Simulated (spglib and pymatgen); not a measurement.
# CrCoP structure problem

Space group Pnma (No. 62); a = 5.730 Å, b = 3.524 Å, c = 6.682 Å, α = β = γ = 90.00°

```csv
atom,site,symmetry,x,y,z
Cr,4c,.m.,0.4728,0.2500,0.1735
Co,4c,.m.,0.1433,0.7500,0.0635
P,4c,.m.,0.2389,0.2500,0.8768
```

Question: Compute the powder pattern for neutron radiation (λ = 1.5401 Å).

Answer: Simulated powder pattern, neutron, λ = 1.5401 Å (kinematic, ideal powder, no thermal factors, coherent scattering alone; the 30 strongest lines at most, above 1 %, up to 2θ = 90°):

| 2θ (°) | I/Imax (%) | hkl |
|---|---|---|
| 30.95 | 20 | (102) |
| 32.66 | 16 | (111) |
| 40.35 | 46 | (112) |
| 40.53 | 10 | (210) |
| 41.47 | 7.0 | (202) |
| 42.82 | 100 | (211) |
| 43.55 | 16 | (103) |
| 48.28 | 37 | (013) |
| 49.58 | 16 | (301) |
| 51.00 | 37 | (113) |
| 51.82 | 49 | (020) |
| 54.90 | 15 | (004) |
| 55.34 | 37 | (302) |
| 56.43 | 19 | (311) |
| 58.60 | 19 | (213) |
| 61.59 | 12 | (122) |
| 64.50 | 8.5 | (204) |
| 65.03 | 8.4 | (400) |
| 68.45 | 6.2 | (222) |
| 69.95 | 15 | (123) |
| 74.55 | 17 | (321) |
| 78.21 | 5.8 | (115) |
| 78.87 | 18 | (024) |
| 79.24 | 45 | (322) |
| 81.12 | 23 | (314) |
| 84.49 | 23 | (215) |
| 86.91 | 7.2 | (323) |
| 87.21 | 12 | (224) |
| 87.70 | 12 | (420) |
| 89.57 | 16 | (106) |

Coordinates from mp-1102834 of the Materials Project (computed, not measured). Worked out with spglib and pymatgen to 0.01 Å.
